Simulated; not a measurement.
**Decaying states in the gap of KNa4F5**

A new crystal, KNa4F5: structure, gap and complex bands. It is built by putting F for Cl in the KNa4Cl5 structure of space group R-3m, with the volume rescaled by atomic radii. The parent structure comes from the Materials Project.

Method: PBE DFT, plane waves, PAW files, in the first sound run; inputs show where later runs differ.

Most raw output is cut from this account.

The structure was built from a prototype and need not be the compound's stable phase.

## (1) Starting point

The structure is trigonal, space group R-3m (No. 166). Conventional cell: a = 3.726 Å, b = 3.726 Å, c = 46.168 Å, α = 90.00°, β = 90.00°, γ = 120.00°. Nearest to K lie 6 F at 2.83 Å. Nearest to Na lie 6 F at 2.60 Å. Na has 6 F at 2.60 to 2.61 Å nearest. Nearest to F lie 3 Na at 2.60 Å and 3 K at 2.83 Å. Nearest to F lie 6 Na at 2.61 Å. Nearest to F lie 6 Na at 2.60 Å. It derives from KNa4Cl5. F for Cl in the KNa4Cl5 structure of space group R-3m. Farther neighbours and most contacts between anions are not listed.

## (2) Relaxing the new crystal

The substituted atoms don't fit the parent's cell, so cell and atoms relax together. A small smearing keeps the run stable in case the gap closes on the way.

File input.yaml:

```yaml
crystal:
  lattice:
    - [1.8627728495, 1.0754724061, 15.389172407]
    - [-1.8627728495, 1.0754724061, 15.389172407]
    - [0.0, -2.1509448122, 15.389172407]
  atoms:
    - { symbol: K, position: [0.0, 0.0, 0.0] }
    - { symbol: Na, position: [0.4045562, 0.4045562, 0.4045562] }
    - { symbol: Na, position: [0.80132774, 0.80132774, 0.80132774] }
    - { symbol: Na, position: [0.19867226, 0.19867226, 0.19867226] }
    - { symbol: Na, position: [0.5954438, 0.5954438, 0.5954438] }
    - { symbol: F, position: [0.29360735, 0.29360735, 0.29360735] }
    - { symbol: F, position: [0.5, 0.5, 0.5] }
    - { symbol: F, position: [0.89706855, 0.89706855, 0.89706855] }
    - { symbol: F, position: [0.70639265, 0.70639265, 0.70639265] }
    - { symbol: F, position: [0.10293145, 0.10293145, 0.10293145] }
kpoints:
  mp_grid: { grid: [6, 6, 6] }
scf:
  occupations: { method: gaussian, width: 0.03 }
hamiltonian:
  xc: pbe
output:
  forces: true
  stress: true
relax:
  f_tol: 0.02
  max_steps: 60
  cell: {}
```

Started as:

```bash
dft run input.yaml --threads 2 --pin off --max-ram 4096MiB --backend cpu --events-out ev --progress --plain --runs-dir out
```

It took 43 s on 2 threads of Intel Xeon Platinum 8259CL at 2.50GHz (Skylake/Cascade Lake), shared host; peak memory 0.64 GiB; 85 s of CPU time.

Step by step:

| step | energy less that of the first step (eV) | largest force component (eV/Å) | pressure (GPa) | volume (Å³) |
| --- | --- | --- | --- | --- |
| 1 | 0.0000 | 0.1296 | -5.88 | 184.98 |
| 2 | -0.7412 | 0.2903 | -3.28 | 161.38 |
| 3 | -0.9687 | 0.4303 | 1.54 | 138.42 |
| 4 | -1.0115 | 0.0355 | -0.16 | 144.43 |
| 5 | -1.0134 | 0.0041 | -0.02 | 143.92 |
| 6 | -1.0137 | 0.0036 | 0.00 | 143.85 |
| 7* | -0.9909 | 0.0037 | -0.41 | 143.85 |
| 8 | -0.9964 | 0.0027 | 0.04 | 142.35 |
| 9* | -0.9929 | 0.0026 | 0.00 | 142.35 |

Relaxation steps marked * repeat the geometry before them on a plane-wave basis chosen anew for their cell, so energy and pressure can jump there.

The run keeps the 12 symmetry operations that it works with, so distortions that break them were not tested.

| conventional cell, symmetrised | before | after | change |
| --- | --- | --- | --- |
| a (Å) | 3.726 | 3.419 | -8.2 % |
| b (Å) | 3.726 | 3.419 | -8.2 % |
| c (Å) | 46.168 | 42.188 | -8.6 % |
| volume (Å³/atom) | 18.50 | 14.23 | -23.0 % |

The atoms that moved most (Å, as changes of fractional coordinates times the final cell):

| atom | dx | dy | dz | length |
| --- | --- | --- | --- | --- |
| Na5 | 0.000 | 0.000 | -0.033 | 0.033 |
| Na2 | 0.000 | 0.000 | 0.033 | 0.033 |
| F6 | 0.000 | 0.000 | -0.029 | 0.029 |
| F9 | 0.000 | 0.000 | 0.029 | 0.029 |
| F8 | 0.000 | 0.000 | -0.027 | 0.027 |
| F10 | 0.000 | 0.000 | 0.027 | 0.027 |
| Na4 | 0.000 | 0.000 | -0.020 | 0.020 |
| Na3 | 0.000 | 0.000 | 0.020 | 0.020 |

Numbers from this step:

```yaml
free_energy: -11538.3024 eV
fermi_energy: 3.967 eV
pressure: -0.004469 GPa
```

The largest force component on a free atom ends at 0.0026 eV/Å.

## (3) The bulk crystal and its band edges

The energy window and the wavevectors of the next steps follow from the band edges, so these are searched first, off the mesh as well.

File input.yaml:

```yaml
crystal:
  lattice:
    - [1.7094100166, 0.9869283332, 14.0627748346]
    - [-1.7094100166, 0.9869283332, 14.0627748346]
    - [0.0, -1.9738566665, 14.0627748346]
  atoms:
    - { symbol: K, position: [0.0, 0.0, 0.0] }
    - { symbol: Na, position: [0.4053286875, 0.4053286875, 0.4053286875] }
    - { symbol: Na, position: [0.8017908242, 0.8017908242, 0.8017908242] }
    - { symbol: Na, position: [0.1982091758, 0.1982091758, 0.1982091758] }
    - { symbol: Na, position: [0.5946713125, 0.5946713125, 0.5946713125] }
    - { symbol: F, position: [0.2929103533, 0.2929103533, 0.2929103533] }
    - { symbol: F, position: [0.5, 0.5, 0.5] }
    - { symbol: F, position: [0.8964284394, 0.8964284394, 0.8964284394] }
    - { symbol: F, position: [0.7070896467, 0.7070896467, 0.7070896467] }
    - { symbol: F, position: [0.1035715606, 0.1035715606, 0.1035715606] }
kpoints:
  mp_grid: { grid: [8, 8, 8] }
  band_path: { path: [VBM, CBM], npoints: 30 }
scf:
  occupations: { method: fixed }
hamiltonian:
  xc: pbe
output:
  eigenvalues: true
  write_potential: true
  write_density: true
  volumetric_format: npy
```

It took 17 s on 2 threads; peak memory 0.62 GiB; 33 s of CPU time.

Numbers from this step:

```
free energy         : -11538.3030 eV
Fermi energy        : 0.9819 eV
gap on the k-mesh   : 5.970 eV
gap on path         : 5.970 eV, by band count; negative where bands overlap
direct gap on path  : 5.970 eV
edge places on path : 0, 0 1/A along the path
```

Levels at VBM (eV): -1.28, -1.21, -0.66, -0.48, -0.32, -0.32, -0.26, -0.26, -0.17, -0.17, -0.13, -0.13, -0.05, -0.05, 0.00, 5.97, 7.08, 7.17.

The searched edges give 5.97 eV, as on the mesh.

## (4) Decaying states in the gap

This step: PBE DFT, plane waves, PAW files; complex bands by layer matching along the plane's normal.

The same crystal is laid in a cell whose first two vectors span the (001) plane (indices of the standard conventional cell, whose axes can be ordered otherwise than in the bulk input). At fixed energy and wavevector in the plane the solver finds all kz, real and complex. A few wavevectors are listed, (0, 0) and (0.5, 0) in units of the plane's reciprocal vectors; the slowest state needn't be among them.

File input.yaml:

```yaml
crystal:
  lattice:
    - [3.418820033, 0.0, 0.0]
    - [1.709410017, 2.960785, 0.0]
    - [1.709410017, 0.986928333, 14.062774835]
  atoms:
    - { symbol: K, position: [0.0, 0.0, 0.0] }
    - { symbol: Na, position: [0.5946713125, 0.5946713125, 0.2159860625] }
    - { symbol: Na, position: [0.1982091758, 0.1982091758, 0.4053724726] }
    - { symbol: Na, position: [0.8017908242, 0.8017908242, 0.5946275274] }
    - { symbol: Na, position: [0.4053286875, 0.4053286875, 0.7840139375] }
    - { symbol: F, position: [0.7070896467, 0.7070896467, 0.8787310599] }
    - { symbol: F, position: [0.5, 0.5, 0.5] }
    - { symbol: F, position: [0.1035715606, 0.1035715606, 0.6892853182] }
    - { symbol: F, position: [0.2929103533, 0.2929103533, 0.1212689401] }
    - { symbol: F, position: [0.8964284394, 0.8964284394, 0.3107146818] }
kpoints:
  mp_grid: { grid: [8, 8, 8] }
scf:
  occupations: { method: fixed }
hamiltonian:
  xc: pbe
output:
  eigenvalues: true
  transmission:
    leads: [[0, 0]]
    kpoints: [[0.0, 0.0], [0.5, 0.0]]
    e_range: [-1.0, 6.97]
    de: 0.13
```

Elapsed: 20 s, on 2 threads; peak memory 0.63 GiB.

This step gave:

```
level to which the leads are filled                       : 2.985 eV from the Fermi level
decay constant at the filling level, zone centre          : 0.5208 Å⁻¹
decay constant at the filling level, slowest listed point : 0.5208 Å⁻¹
```

K parallel (0, 0); values up to 1.282 1/Å, a degenerate pair printed once or twice; energies at which all values exceed this have no row. Im kz of the slowest decaying states against energy, zero at the highest filled level on the SCF mesh:

| energy (eV) | decay 1 (Å⁻¹) | decay 2 (Å⁻¹) | decay 3 (Å⁻¹) |
| --- | --- | --- | --- |
| -1.00 | 0.0358 | 0.940 | - |
| -0.74 | 0.791 | - | - |
| -0.48 | 0.0103 | 0.541 | - |
| -0.22 | 0.0611 | - | - |
| 0.04 | 0.116 | 0.412 | - |
| 0.43 | 0.332 | 0.787 | - |
| 0.69 | 0.396 | 0.904 | - |
| 0.95 | 0.440 | 0.987 | - |
| 1.21 | 0.472 | 1.05 | - |
| 1.47 | 0.495 | 1.10 | - |
| 1.73 | 0.511 | 1.14 | - |
| 1.99 | 0.521 | 1.17 | - |
| 2.25 | 0.527 | 1.20 | - |
| 2.51 | 0.529 | 1.22 | - |
| 2.77 | 0.526 | 1.24 | - |
| 3.16 | 0.517 | 1.27 | - |
| 3.42 | 0.506 | 1.27 | 1.28 |
| 3.68 | 0.492 | 1.26 | - |
| 3.94 | 0.474 | 1.25 | - |
| 4.20 | 0.453 | 1.24 | - |
| 4.46 | 0.427 | 1.23 | - |
| 4.72 | 0.397 | 1.22 | - |
| 4.98 | 0.360 | 1.21 | - |
| 5.24 | 0.315 | 1.20 | - |
| 5.50 | 0.257 | 1.19 | - |
| 5.89 | 0.109 | 1.17 | - |
| 6.15 | 1.16 | - | - |
| 6.41 | 1.14 | - | - |
| 6.67 | 1.13 | - | - |
| 6.93 | 1.12 | 1.27 | 1.28 |

K parallel (0.5, 0); values up to 1.282 1/Å, a degenerate pair printed once or twice; energies at which all values exceed this have no row. The Im kz of the slowest decaying states by energy, zero at the highest filled level on the SCF mesh:

| energy (eV) | decay 1 (Å⁻¹) | decay 2 (Å⁻¹) | decay 3 (Å⁻¹) | decay 4 (Å⁻¹) |
| --- | --- | --- | --- | --- |
| -1.00 | 0.152 | 0.921 | - | - |
| -0.61 | 0.139 | 0.560 | - | - |
| -0.22 | 0.0269 | 0.153 | 0.264 | - |
| 0.04 | 0.372 | 0.443 | 0.667 | - |
| 0.17 | 0.445 | 0.499 | 0.768 | - |
| 0.56 | 0.584 | 0.620 | 0.951 | - |
| 0.95 | 0.669 | 0.705 | 1.06 | - |
| 1.34 | 0.729 | 0.768 | 1.13 | - |
| 1.73 | 0.774 | 0.817 | 1.19 | - |
| 2.12 | 0.808 | 0.856 | 1.23 | - |
| 2.51 | 0.834 | 0.887 | 1.26 | 1.28 |
| 2.90 | 0.853 | 0.911 | 1.27 | - |
| 3.42 | 0.871 | 0.933 | 1.25 | - |
| 3.81 | 0.880 | 0.944 | 1.25 | - |
| 4.20 | 0.883 | 0.950 | 1.25 | - |
| 4.59 | 0.883 | 0.951 | 1.24 | - |
| 4.98 | 0.878 | 0.948 | 1.25 | - |
| 5.37 | 0.870 | 0.942 | 1.25 | - |
| 5.76 | 0.857 | 0.933 | 1.26 | - |
| 6.15 | 0.840 | 0.921 | 1.27 | - |
| 6.54 | 0.818 | 0.905 | 1.28 | - |
| 6.93 | 0.793 | 0.884 | - | - |

At the listed wavevectors the last open channel is at -0.22 eV and the next at +6.02 eV on the grid. At +3.03 eV, the grid energy nearest the filling level (the middle of the gap on the SCF mesh), the slowest state at the listed wavevectors decays with κ = 0.521 Å⁻¹, its amplitude falling by e over 1.9 Å. Through 1 nm of this crystal that state's transmission falls by exp(−2 × 0.521 Å⁻¹ × 10 Å) = 3.0e-5.

## (5) Band edges at another level, cutoff 1500 eV

This step: PBE DFT, plane waves, JTH PAW files.

The edges again with JTH files, at the same atoms. Against that run the cutoff is 1500 eV against 420.

File input.yaml:

```yaml
crystal:
  lattice:
    - [1.7094100166, 0.9869283332, 14.0627748346]
    - [-1.7094100166, 0.9869283332, 14.0627748346]
    - [0.0, -1.9738566665, 14.0627748346]
  atoms:
    - { symbol: K, position: [0.0, 0.0, 0.0] }
    - { symbol: Na, position: [0.4053286875, 0.4053286875, 0.4053286875] }
    - { symbol: Na, position: [0.8017908242, 0.8017908242, 0.8017908242] }
    - { symbol: Na, position: [0.1982091758, 0.1982091758, 0.1982091758] }
    - { symbol: Na, position: [0.5946713125, 0.5946713125, 0.5946713125] }
    - { symbol: F, position: [0.2929103533, 0.2929103533, 0.2929103533] }
    - { symbol: F, position: [0.5, 0.5, 0.5] }
    - { symbol: F, position: [0.8964284394, 0.8964284394, 0.8964284394] }
    - { symbol: F, position: [0.7070896467, 0.7070896467, 0.7070896467] }
    - { symbol: F, position: [0.1035715606, 0.1035715606, 0.1035715606] }
kpoints:
  mp_grid: { grid: [8, 8, 8] }
  band_path: { path: [VBM, CBM], npoints: 30 }
scf:
  occupations: { method: fixed }
hamiltonian:
  xc: pbe
  pseudopotentials: { kind: paw, source: jth }
output:
  eigenvalues: true
```

Elapsed: 2.3 min, on 2 threads; peak memory 2.2 GiB; 4.5 min of CPU time.

Numbers from this step:

```yaml
free_energy: -11538.0811 eV
fermi_energy: 1.031 eV
gap_on_the_k_mesh: 5.954 eV
gap_on_path: 5.954 eV, by band count; negative where bands overlap
direct_gap_on_path: 5.954 eV
```

Levels at VBM (eV): -1.28, -1.21, -0.66, -0.48, -0.32, -0.32, -0.26, -0.26, -0.17, -0.17, -0.13, -0.13, -0.05, -0.05, 0.00, 5.95, 7.06, 7.15.

The searched edges give 5.95 eV, as on the mesh.

## (6) Complex bands at another level, cutoff 1500 eV

This step: PBE DFT, plane waves, JTH PAW files; complex bands by layer matching along the plane's normal.

The complex bands at that level, over its own gap, at (0, 0) and (0.5, 0).

File input.yaml:

```yaml
crystal:
  lattice:
    - [3.418820033, 0.0, 0.0]
    - [1.709410017, 2.960785, 0.0]
    - [1.709410017, 0.986928333, 14.062774835]
  atoms:
    - { symbol: K, position: [0.0, 0.0, 0.0] }
    - { symbol: Na, position: [0.5946713125, 0.5946713125, 0.2159860625] }
    - { symbol: Na, position: [0.1982091758, 0.1982091758, 0.4053724726] }
    - { symbol: Na, position: [0.8017908242, 0.8017908242, 0.5946275274] }
    - { symbol: Na, position: [0.4053286875, 0.4053286875, 0.7840139375] }
    - { symbol: F, position: [0.7070896467, 0.7070896467, 0.8787310599] }
    - { symbol: F, position: [0.5, 0.5, 0.5] }
    - { symbol: F, position: [0.1035715606, 0.1035715606, 0.6892853182] }
    - { symbol: F, position: [0.2929103533, 0.2929103533, 0.1212689401] }
    - { symbol: F, position: [0.8964284394, 0.8964284394, 0.3107146818] }
kpoints:
  mp_grid: { grid: [8, 8, 8] }
scf:
  occupations: { method: fixed }
hamiltonian:
  xc: pbe
  pseudopotentials: { kind: paw, source: jth }
output:
  eigenvalues: true
  transmission:
    leads: [[0, 0]]
    kpoints: [[0.0, 0.0], [0.5, 0.0]]
    e_range: [-1.0, 6.95]
    de: 0.13
```

The job ended after 3.9 min (2 threads; peak memory 2.7 GiB).

Numbers from this step:

* level to which the leads are filled: 2.977 eV from the Fermi level
* decay constant at the filling level, zone centre: 0.5193 Å⁻¹
* decay constant at the filling level, slowest listed point: 0.5193 Å⁻¹

K parallel (0, 0); values up to 1.282 1/Å, a degenerate pair printed once or twice; energies at which all values exceed this have no row. Im kz of the slowest decaying states against energy, zero at the highest filled level on the SCF mesh:

| energy (eV) | decay 1 (Å⁻¹) | decay 2 (Å⁻¹) |
| --- | --- | --- |
| -1.00 | 0.0358 | 0.953 |
| -0.74 | 0.805 | - |
| -0.61 | 0.0471 | 0.702 |
| -0.35 | 0.278 | - |
| -0.09 | 0.0316 | 0.0854 |
| 0.04 | 0.116 | 0.417 |
| 0.30 | 0.287 | 0.714 |
| 0.56 | 0.367 | 0.860 |
| 0.69 | 0.396 | 0.913 |
| 0.95 | 0.440 | 0.996 |
| 1.08 | 0.457 | 1.03 |
| 1.34 | 0.484 | 1.08 |
| 1.60 | 0.503 | 1.13 |
| 1.73 | 0.510 | 1.15 |
| 1.99 | 0.520 | 1.18 |
| 2.25 | 0.526 | 1.21 |
| 2.38 | 0.527 | 1.22 |
| 2.64 | 0.527 | 1.24 |
| 2.90 | 0.523 | 1.26 |
| 3.03 | 0.519 | 1.27 |
| 3.29 | 0.510 | 1.28 |
| 3.55 | 0.498 | 1.28 |
| 3.68 | 0.490 | 1.27 |
| 3.94 | 0.472 | 1.26 |
| 4.20 | 0.451 | 1.25 |
| 4.33 | 0.439 | 1.25 |
| 4.59 | 0.410 | 1.24 |
| 4.85 | 0.377 | 1.23 |
| 4.98 | 0.357 | 1.22 |
| 5.24 | 0.311 | 1.21 |
| 5.37 | 0.284 | 1.21 |
| 5.63 | 0.216 | 1.20 |
| 5.89 | 0.0976 | 1.19 |
| 6.02 | 1.18 | - |
| 6.28 | 0.0150 | 1.17 |
| 6.54 | 1.16 | - |
| 6.67 | 1.15 | - |
| 6.93 | 1.14 | 1.27 |

K parallel (0.5, 0); values up to 1.282 1/Å, a degenerate pair printed once or twice; energies at which all values exceed this have no row. Table of Im kz of the slowest decaying states by energy, zero at the highest filled level on the SCF mesh:

| energy (eV) | decay 1 (Å⁻¹) | decay 2 (Å⁻¹) | decay 3 (Å⁻¹) | decay 4 (Å⁻¹) |
| --- | --- | --- | --- | --- |
| -1.00 | 0.153 | 0.911 | - | - |
| -0.74 | 0.145 | 0.172 | 0.712 | - |
| -0.35 | 0.0142 | - | - | - |
| -0.09 | 0.254 | 0.371 | 0.498 | - |
| 0.04 | 0.368 | 0.443 | 0.653 | - |
| 0.30 | 0.498 | 0.546 | 0.831 | - |
| 0.56 | 0.582 | 0.621 | 0.941 | - |
| 0.95 | 0.667 | 0.705 | 1.05 | - |
| 1.21 | 0.710 | 0.749 | 1.10 | - |
| 1.60 | 0.759 | 0.802 | 1.16 | - |
| 1.86 | 0.785 | 0.831 | 1.20 | - |
| 2.12 | 0.807 | 0.856 | 1.22 | - |
| 2.51 | 0.833 | 0.887 | 1.26 | - |
| 2.77 | 0.846 | 0.904 | 1.28 | 1.28 |
| 3.16 | 0.862 | 0.925 | 1.26 | - |
| 3.42 | 0.870 | 0.935 | 1.26 | - |
| 3.81 | 0.878 | 0.946 | 1.25 | - |
| 4.07 | 0.880 | 0.951 | 1.25 | - |
| 4.33 | 0.881 | 0.954 | 1.25 | - |
| 4.72 | 0.879 | 0.955 | 1.25 | - |
| 4.98 | 0.875 | 0.953 | 1.25 | - |
| 5.37 | 0.866 | 0.948 | 1.25 | - |
| 5.63 | 0.858 | 0.943 | 1.26 | - |
| 6.02 | 0.842 | 0.933 | 1.27 | - |
| 6.28 | 0.829 | 0.924 | 1.27 | - |
| 6.67 | 0.806 | 0.908 | - | - |
| 6.93 | 0.788 | 0.894 | - | - |

At the listed wavevectors the last open channel is at -0.35 eV and the next at +6.02 eV on the grid, wider than the gap, since narrow bands can fall between grid energies. At +3.03 eV, the grid energy nearest the filling level (the middle of the gap on the SCF mesh), the slowest state at the listed wavevectors decays with κ = 0.519 Å⁻¹, its amplitude falling by e over 1.9 Å; the first such run, plane (001), gave 0.521 Å⁻¹.

## (7) Outcome

| Quantity | Value |
| --- | --- |
| band gap | 5.97 eV |
| least decay constant at mid-gap, normal to (001) | 0.521 Å⁻¹ |
| least decay constant, JTH files | 0.519 Å⁻¹ |

In words: With PBE, the slowest decay at the wavevectors tried is κ = 0.521 Å⁻¹, normal to (001). Through such a film the transmission near mid-gap falls as exp(−2κd), a factor of ten every 2.2 Å. A free electron under a barrier of half the gap would need a mass of 0.35 mₑ to decay at this rate. With JTH files the gap goes from 5.97 to 5.95 eV and the decay constant, over the first 2 listed wavevectors, from 0.521 to 0.519 Å⁻¹. The compound is made up by substitution; its stability against other phases and against distortions of the cell's symmetry was not tested. A semilocal functional narrows gaps, so real decay constants are likely larger.

[Logs are printed without paths, hosts, clocks, repeated set-up lines and the standing remarks that a program may print on its own settings, such as how far it seeks lower states.]

[Hosts, paths, dates, database ids (printed as entryN), source tags and the programs' standing remarks are cut or masked in the printed files.]

[New means built here by substitution; the compound itself may be known and measured.]
